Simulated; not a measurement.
Species: NH₃ (charge +1, doublet). 
Coordinates optimised at B3LYP-D3(BJ)/def2-TZVP:
SMILES: [NH3+]
```xyz
4

N      0.0000     0.0000     0.0000
H      1.0252    -0.0231    -0.0127
H     -0.4924     0.8992     0.0245
H     -0.5328    -0.8762    -0.0118
```
Charge +1, spin multiplicity 2.

Wanted: vertical ionisation energy (to the singlet state of charge +2; each state is the SCF solution reached for its spin; the molecule has degenerate orbitals, so one determinant may break the symmetry), in eV. Correlated levels leave the core frozen unless marked. Open shells are spin-unrestricted. Spin-orbit coupling is left out. Non-relativistic. Basis-set limits of correlation are two-point, X^-3; Hartree-Fock from the larger set.

```csv
level,program,vertical ionisation energy (eV)
SVWN5/def2-TZVPD,unnamed code,[?]
B2PLYP/def2-TZVPD,unnamed code,[?]
SCS-MP2/def2-SVPD,unnamed code,23.50
CCSD/aug-cc-pVDZ,unnamed code,23.50
CCSD/aug-cc-pVTZ,unnamed code,23.60
CCSD/def2-TZVPPD,unnamed code,23.60
"CCSD(T)/CBS(aug-cc-pVTZ,aug-cc-pVQZ)",unnamed code,[?]
```

### Question
Some entries are withheld; supply them.

### Answer

- SVWN5/def2-TZVPD, vertical ionisation energy (eV): 24.01
- B2PLYP/def2-TZVPD, vertical ionisation energy (eV): 23.71
- CCSD(T)/CBS(aug-cc-pVTZ,aug-cc-pVQZ), vertical ionisation energy (eV): 23.69
